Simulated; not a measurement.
# Ni/C/Ni: predicting the conductance of a thicker barrier

How it was computed: unnamed code, plane waves with PAW datasets, PBE. Interfaces are relaxed in a short slab (with D3(BJ) where the barrier is layered), set between ideal electrode layers that go on as semi-infinite leads, and the zero-bias conductance G at 300 K comes from T(E) on a typed mesh. The error is the largest of the program's estimates from energy step, mesh, the leads' potential steps and neutrality; its separate bound for narrow resonances between the energies solved isn't counted and can be far larger. The lower electrode is Ni (fcc 111), the upper Ni (fcc 111) and the barrier C (diamond 111), on a net of side 2.524 Å; d is the distance between the electrodes' last planes. The runs are spin-polarised, with magnetic electrodes parallel.

What is known so far:

```tsv
planes in the barrier	d (Å)	G (S/m²)	error (%)	lead step (meV)
4	6.47	4.83e14	3	6
8	10.60	1.39e14	5	6
10	12.66	8.37e13	15	6
12	14.73	5.57e13	4	6
```

Q: A further run has 16 planes, d = 18.85 Å. Fit G ∝ exp(−βd) to the rows shown and predict its conductance.

A: Take y = ln G: 33.81, 32.57, 32.06 and 31.65. The means are d = 11.12 Å and y = 32.52; Σ(Δd Δy) = −9.88 and Σ(Δd)² = 37.30, so the slope is −0.265 Å⁻¹ (β = 0.265 Å⁻¹). At d = 18.85 Å, y = 32.52 − 0.265 × 7.74 = 30.47, or G = 1.71e13 S/m².

Check: The run gave 2.64e13 S/m², with an error estimate of 19 % and a lead step of 6 meV. The prediction is 0.649 times that, too low by 35 %. Step by step the slopes are 0.30, 0.25, 0.20 and 0.18 Å⁻¹, falling with thickness. How much of this is a real bend and how much error of the rows wasn't traced.

**Limits.** The interfaces are ideal, one cell wide, strained to a common net and relaxed from one registry with their symmetry kept. PBE's gaps are too small, so true decay constants are likely larger where the Fermi level lies deep in a gap. No spin-orbit coupling, phonons, disorder or image charges enter. The rows shown are chosen by tests on error estimates (under 100 to 120 %), lead steps (under 150 meV, though the program warns over 25), intact interfaces and, for fits, a steady trend in the rows shown; the data set holds 414 series of this kind, and not all pass.

Wall times in the study that this comes from, which may hold more runs than are used here (PBE, spin-polarised, cutoff 420 eV), all on 4 threads of Arm Neoverse V2, shared host:

| run | formula | atoms | k-mesh | wall time |
| --- | --- | --- | --- | --- |
| cell relaxation | Ni | 3 | 18×18×5 | 17 s |
| relaxation of atoms | NiC | 16 | 12×12×1 | 2.2 min |
| SCF and transmission | Ni5C | 24 | 12×12×1 | 6.6 min |
| SCF and transmission | Ni5C2 | 28 | 12×12×1 | 4.9 min |
| SCF and transmission | Ni2C | 30 | 12×12×1 | 5.3 min |
| SCF and transmission | Ni5C3 | 32 | 12×12×1 | 5.5 min |
| SCF and transmission | Ni5C4 | 36 | 12×12×1 | 6.6 min |

[Logs are printed without paths, hosts, clocks, repeated set-up lines and the standing remarks that a program may print on its own settings, such as how far it seeks lower states.]
